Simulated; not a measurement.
Related cells compared by their band gap.

Cell A: BaZrSe3 (Pnma), 20 atoms in the cell; this is a structure built by hand that this text hasn't matched to a measured one, k-point mesh 5×5×4 on the run's own vectors.
```yaml
crystal:
  lattice:
    - [0.00000, 0.00000, 7.26906]
    - [7.55425, 0.00000, 0.00000]
    - [0.00000, 10.46645, 0.00000]
  atoms:
    - { symbol: Ba, position: [0.98086, 0.43055, 0.25000] }
    - { symbol: Ba, position: [0.51914, 0.93055, 0.25000] }
    - { symbol: Ba, position: [0.01914, 0.56945, 0.75000] }
    - { symbol: Ba, position: [0.48086, 0.06945, 0.75000] }
    - { symbol: Zr, position: [0.00000, 0.00000, 0.00000] }
    - { symbol: Zr, position: [0.50000, 0.50000, 0.50000] }
    - { symbol: Zr, position: [0.00000, 0.00000, 0.50000] }
    - { symbol: Zr, position: [0.50000, 0.50000, 0.00000] }
    - { symbol: Se, position: [0.07440, 0.00543, 0.25000] }
    - { symbol: Se, position: [0.42560, 0.50543, 0.25000] }
    - { symbol: Se, position: [0.92560, 0.99457, 0.75000] }
    - { symbol: Se, position: [0.57440, 0.49457, 0.75000] }
    - { symbol: Se, position: [0.20067, 0.29750, 0.53858] }
    - { symbol: Se, position: [0.29933, 0.79750, 0.96142] }
    - { symbol: Se, position: [0.79933, 0.70250, 0.03858] }
    - { symbol: Se, position: [0.70067, 0.20250, 0.46142] }
    - { symbol: Se, position: [0.79933, 0.70250, 0.46142] }
    - { symbol: Se, position: [0.70067, 0.20250, 0.03858] }
    - { symbol: Se, position: [0.20067, 0.29750, 0.96142] }
    - { symbol: Se, position: [0.29933, 0.79750, 0.53858] }
```

Cell B: BaZrSe3 (Pnma), 20 atoms in the cell; this is a cell whose start was taken from, or built on, an entry of a structure database, and that this text hasn't matched to a measured one, k-point mesh 8×4×3 on the run's own vectors.
```xyz
20
Lattice="0.0000 -4.0580 0.0000 -9.1914 0.0000 0.0000 0.0000 0.0000 -15.0445" Properties=species:S:1:pos:R:3 pbc="T T T"
Ba    -8.6209    -1.0145    -4.8936
Ba    -0.5705    -3.0435   -10.1509
Ba    -5.1662    -3.0435   -12.4158
Ba    -4.0252    -1.0145    -2.6287
Zr    -7.6867    -3.0435    -0.8870
Zr    -1.5047    -1.0145   -14.1575
Zr    -6.1004    -1.0145    -8.4092
Zr    -3.0910    -3.0435    -6.6353
Se    -6.1458    -1.0145   -14.9505
Se    -3.0456    -3.0435    -0.0940
Se    -7.6413    -3.0435    -7.4282
Se    -1.5501    -1.0145    -7.6163
Se    -8.9775    -3.0435   -13.4597
Se    -0.2139    -1.0145    -1.5848
Se    -4.8096    -1.0145    -5.9374
Se    -4.3818    -3.0435    -9.1071
Se    -6.5839    -3.0435    -3.2285
Se    -2.6075    -1.0145   -11.8160
Se    -7.2032    -1.0145   -10.7507
Se    -1.9882    -3.0435    -4.2938
```

Plane-wave PAW calculations with the program, its default PAW set, cutoff 500 eV. The structures are at rest with PBE; other levels are single points on them. Neutral cells; Fermi-Dirac smearing of at most 0.05 eV in the solids, energies taken to zero width. The lattices are those relaxed with PBE, so at other levels the solids can be strained. Larger cells are relaxed from a start prepared with the learned potential CHGNet, on a coarser mesh till forces fall under 0.03 eV/Å, which some starts already meet. The structures are the rest points that the relaxations reached, not proven lowest. Spin-orbit coupling is left out. A dispersion term ran beside these levels; it doesn't touch the electrons. Gaps are highest filled to lowest empty Kohn-Sham level on the run's k-point mesh, states of defects and surfaces included; edges off the mesh make the true gap smaller, and under 0.08 eV counts as none; a gap is called direct where the least direct separation is within 0.02 eV of it.

Question: Predict the band gap (eV) of each cell with r2SCAN.

Answer: 
```json
[
 {"cell": "A", "r2SCAN": "1.04"},
 {"cell": "B", "r2SCAN": "0.66"}
]
```

With r2SCAN the value of A exceeds that of B by 0.38 eV.
